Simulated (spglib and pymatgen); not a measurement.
Space group P6/mmm (No. 191); a = b = 4.9684 Å, c = 4.0843 Å, α = β = 90.00°, γ = 120.00°

| atom | site | symmetry | x | y | z |
|---|---|---|---|---|---|
| Yb | 1a | 6/mmm | 0.0000 | 0.0000 | 0.0000 |
| Cu | 2c | -6m2 | 0.3333 | 0.6667 | 0.0000 |
| Cu | 3g | mmm | 0.5000 | 0.5000 | 0.5000 |

Describe the stacking of atomic layers parallel to (110) and the surface mesh of an ideal cut.

Surface mesh 4.084 Å × 8.606 Å, angle 90.0°, area 35.15 Å². The stacking repeats (up to a lateral shift) every 2.484 Å. Layers (atoms within 0.1 Å grouped), per mesh:

```
layer  height (Å)   atoms  gap to next (Å)
-----  ----------  ------  ---------------
1            0.00  Yb Cu3             1.24
2            1.24     Cu2             1.24
```

The structure is the DFT-relaxed one (GGA, GGA+U or r2SCAN) of Materials Project entry mp-1607. Worked out with spglib and pymatgen to 0.01 Å.
